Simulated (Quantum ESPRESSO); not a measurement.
Output of a Quantum ESPRESSO run (abridged):

```
     Message from routine setup:
     using ibrav=0 with symmetry is DISCOURAGED, use correct ibrav instead
     G-vector sticks info
     --------------------
     sticks:   dense  smooth     PW     G-vecs:    dense   smooth      PW
     Sum         917     457    145                20815     7249    1357

     bravais-lattice index     =            0
     lattice parameter (alat)  =       5.3592  a.u.
     unit-cell volume          =     153.9202 (a.u.)^3
     number of atoms/cell      =            2
     number of atomic types    =            2
     number of electrons       =        21.00
     number of Kohn-Sham states=           15
     kinetic-energy cutoff     =      50.0000  Ry
     charge density cutoff     =     400.0000  Ry
     scf convergence threshold =      1.0E-11
     mixing beta               =       0.7000
     number of iterations used =            8  plain     mixing
     Exchange-correlation=  SLA  PW   PBX  PBC
                           (   1   4   3   4   0   0   0)

     crystal axes: (cart. coord. in units of alat)
               a(1) = (   1.000000   0.000000   0.000000 )
               a(2) = (   0.000000   1.000000   0.000000 )
               a(3) = (   0.000000   0.000000   1.000000 )

     reciprocal axes: (cart. coord. in units 2 pi/alat)
               b(1) = (  1.000000  0.000000  0.000000 )
               b(2) = (  0.000000  1.000000  0.000000 )
               b(3) = (  0.000000  0.000000  1.000000 )

     ./al_pbe_v1.uspp.F.UPF
     Pseudo is Ultrasoft + core correction, Zval =  3.0
     Using radial grid of  893 points,  3 beta functions with:
     Q(r) pseudized with  8 coefficients,  rinner =    0.900   0.900   0.900
                                                       0.900   0.900

     ./ni_pbe_v1.4.uspp.F.UPF
     Pseudo is Ultrasoft + core correction, Zval = 18.0
     Using radial grid of  865 points,  6 beta functions with:
     Q(r) pseudized with 10 coefficients,  rinner =    0.980   0.980   0.980
                                                       0.980   0.980

     atomic species   valence    mass     pseudopotential
     Al                3.00    26.98150     Al( 1.00)
     Ni               18.00    58.69340     Ni( 1.00)

     48 Sym. Ops., with inversion, found

   Cartesian axes

     site n.     atom                  positions (alat units)
         1        Al     tau(   1) = (   0.5000000   0.5000000   0.5000000  )
         2        Ni     tau(   2) = (   0.0000000   0.0000000   0.0000000  )

     number of k points=    35  Marzari-Vanderbilt smearing, width (Ry)=  0.0200
                       cart. coord. in units 2pi/alat
        k(    1) = (   0.0000000   0.0000000   0.0000000), wk =   0.0039062
        k(    2) = (   0.0000000   0.0000000   0.1250000), wk =   0.0234375
        k(    3) = (   0.0000000   0.0000000   0.2500000), wk =   0.0234375
   [... 32 lines left out ...]

     Dense  grid:    20815 G-vectors     FFT dimensions: (  36,  36,  36)

     Smooth grid:     7249 G-vectors     FFT dimensions: (  25,  25,  25)

     Initial potential from superposition of free atoms

     starting charge      18.9975, renormalised to      21.0000

     Self-consistent Calculation

     iteration #  1     ecut=    50.00 Ry     beta= 0.70
     Davidson diagonalization with overlap
     ethr =  1.00E-02,  avg # of iterations =  5.6

     total energy              =    -314.90765417 Ry
     estimated scf accuracy    <      53.50185175 Ry

     iteration #  2     ecut=    50.00 Ry     beta= 0.70
     Davidson diagonalization with overlap
     ethr =  1.00E-02,  avg # of iterations =  3.5

     total energy              =    -349.78621585 Ry
     estimated scf accuracy    <      75.13195965 Ry

     iteration #  3     ecut=    50.00 Ry     beta= 0.70
     Davidson diagonalization with overlap
     ethr =  1.00E-02,  avg # of iterations =  2.4

     total energy              =    -350.46061598 Ry
     estimated scf accuracy    <      13.70833324 Ry

   [... 21 blocks of this kind left out ...]

     iteration # 25     ecut=    50.00 Ry     beta= 0.70
     Davidson diagonalization with overlap
     ethr =  1.81E-12,  avg # of iterations =  2.0

     total energy              =    -350.07707362 Ry
     estimated scf accuracy    <          2.4E-11 Ry

     iteration # 26     ecut=    50.00 Ry     beta= 0.70
     Davidson diagonalization with overlap
     ethr =  1.15E-13,  avg # of iterations =  1.2

     End of self-consistent calculation

          k = 0.0000 0.0000 0.0000 (   925 PWs)   bands (ev):

   -88.8128 -49.2182 -49.2182 -49.2182   3.0786  11.1841  11.1841  13.0129
    13.0129  13.0129  20.2887  20.2887  20.2887  22.9334  22.9334

          k = 0.0000 0.0000 0.1250 (   916 PWs)   bands (ev):

   -88.8126 -49.2223 -49.2178 -49.2178   3.3765  11.1502  11.2540  12.8842
    12.8842  13.0265  18.0697  20.6777  20.6777  22.9376  24.8382

   [... 33 blocks of this kind left out ...]

     the Fermi energy is    14.5781 ev

!    total energy              =    -350.07707362 Ry
     estimated scf accuracy    <          5.7E-12 Ry
     smearing contrib. (-TS)   =       0.00033191 Ry
     internal energy E=F+TS    =    -350.07740554 Ry

     The total energy is F=E-TS. E is the sum of the following terms:
     one-electron contribution =    -258.21420928 Ry
     hartree contribution      =     140.68594830 Ry
     xc contribution           =     -40.08896324 Ry
     ewald contribution        =    -192.46018132 Ry

     convergence has been achieved in  26 iterations

     Forces acting on atoms (cartesian axes, Ry/au):

     atom    1 type  1   force =     0.00000000    0.00000000    0.00000000
     atom    2 type  2   force =     0.00000000    0.00000000    0.00000000

     Total force =     0.000000     Total SCF correction =     0.000000

          total   stress  (Ry/bohr**3)                   (kbar)     P=      110.94
   0.00075413   0.00000000   0.00000000          110.94        0.00        0.00
   0.00000000   0.00075413   0.00000000            0.00      110.94        0.00
   0.00000000   0.00000000   0.00075413            0.00        0.00      110.94

   JOB DONE.
```

Question: Write an input that gives this output.

Answer: Other spellings and defaults could give the same log, and not every line can be read from it. The input that was run (DFT, PBE, plane waves, GBRV 1.5 ultrasoft (PBE) pseudopotentials):

```fortran
&CONTROL
    calculation = 'scf',
    prefix = 'nial',
    outdir = './tmp/',
    pseudo_dir = './',
    tprnfor = .true.,
    tstress = .true.,
/
&SYSTEM
    ibrav = 0,
    nat = 2,
    ntyp = 2,
    ecutwfc = 50,
    ecutrho = 400,
    occupations = 'smearing',
    smearing = 'cold',
    degauss = 0.019992,
/
&ELECTRONS
    conv_thr = 1.0e-11,
/
ATOMIC_SPECIES
Al    26.9815  al_pbe_v1.uspp.F.UPF
Ni    58.6934  ni_pbe_v1.4.uspp.F.UPF
CELL_PARAMETERS {bohr}
   5.3591820312     0.0000000000     0.0000000000
   0.0000000000     5.3591820312     0.0000000000
   0.0000000000     0.0000000000     5.3591820312
ATOMIC_POSITIONS {crystal}
Al    0.5000000000    0.5000000000    0.5000000000
Ni    0.0000000000    0.0000000000    0.0000000000
K_POINTS {automatic}
8 8 8  0 0 0
```

The starting cell has typed, rounded lattice constants, without a prior relaxation at this level. Its lattice was rescaled by a random factor within 2.5 % of one. Spin polarisation is off. With a pressure of about 11 GPa the cell is away from its equilibrium volume at this level.
